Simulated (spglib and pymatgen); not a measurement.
## Ba3CuSb2O9 in P6₃mc

Space group P6₃mc (No. 186); a = b = 5.887 Å, c = 14.576 Å, α = β = 90.00°, γ = 120.00°

| atom | site | symmetry | x | y | z |
|---|---|---|---|---|---|
| Ba | 2b | 3m. | 0.3333 | 0.6667 | 0.4088 |
| Ba | 2b | 3m. | 0.3333 | 0.6667 | 0.1040 |
| Ba | 2a | 3m. | 0.0000 | 0.0000 | 0.2412 |
| Cu | 2b | 3m. | 0.6667 | 0.3333 | 0.1455 |
| Sb | 2a | 3m. | 0.0000 | 0.0000 | 0.4983 |
| Sb | 2b | 3m. | 0.6667 | 0.3333 | 0.3335 |
| O | 6c | .m. | 0.3313 | 0.1657 | 0.4129 |
| O | 6c | .m. | 0.5104 | 0.0208 | 0.2517 |
| O | 6c | .m. | 0.3231 | 0.1615 | 0.0742 |

All Cu atoms are moved by 0.15 Å along [110], the rest is kept.

Problem. Give the symmetry of the changed crystal and its independent sites.

Solution. Monoclinic, point group m (order 2, from 12), Pearson symbol mS60. (No energy is implied.) Sites in one of the equivalent settings:

Space group Cc (No. 9); a = 5.8868 Å, b = 10.1962 Å, c = 14.5760 Å, α = β = γ = 90.00°

```json
[
 {"atom": "Ba", "site": "4a", "symmetry": "1", "x": "0.0000", "y": "0.6667", "z": "0.4088"},
 {"atom": "Ba", "site": "4a", "symmetry": "1", "x": "0.0000", "y": "0.6667", "z": "0.1040"},
 {"atom": "Ba", "site": "4a", "symmetry": "1", "x": "0.0000", "y": "0.0000", "z": "0.2412"},
 {"atom": "Cu", "site": "4a", "symmetry": "1", "x": "0.0255", "y": "0.3333", "z": "0.1455"},
 {"atom": "Sb", "site": "4a", "symmetry": "1", "x": "0.0000", "y": "0.0000", "z": "0.4983"},
 {"atom": "Sb", "site": "4a", "symmetry": "1", "x": "0.0000", "y": "0.3333", "z": "0.3335"},
 {"atom": "O", "site": "4a", "symmetry": "1", "x": "0.2485", "y": "0.0828", "z": "0.9129"},
 {"atom": "O", "site": "4a", "symmetry": "1", "x": "0.0000", "y": "0.1657", "z": "0.4129"},
 {"atom": "O", "site": "4a", "symmetry": "1", "x": "0.2515", "y": "0.4172", "z": "0.4129"},
 {"atom": "O", "site": "4a", "symmetry": "1", "x": "0.2344", "y": "0.2552", "z": "0.2517"},
 {"atom": "O", "site": "4a", "symmetry": "1", "x": "0.0000", "y": "0.4896", "z": "0.2517"},
 {"atom": "O", "site": "4a", "symmetry": "1", "x": "0.2656", "y": "0.2448", "z": "0.7517"},
 {"atom": "O", "site": "4a", "symmetry": "1", "x": "0.2577", "y": "0.4192", "z": "0.0742"},
 {"atom": "O", "site": "4a", "symmetry": "1", "x": "0.0000", "y": "0.1615", "z": "0.0742"},
 {"atom": "O", "site": "4a", "symmetry": "1", "x": "0.2423", "y": "0.0808", "z": "0.5742"}
]
```

Coordinates from mp-17145 of the Materials Project (computed, not measured). (spglib and pymatgen; tolerance 0.01 Å.)
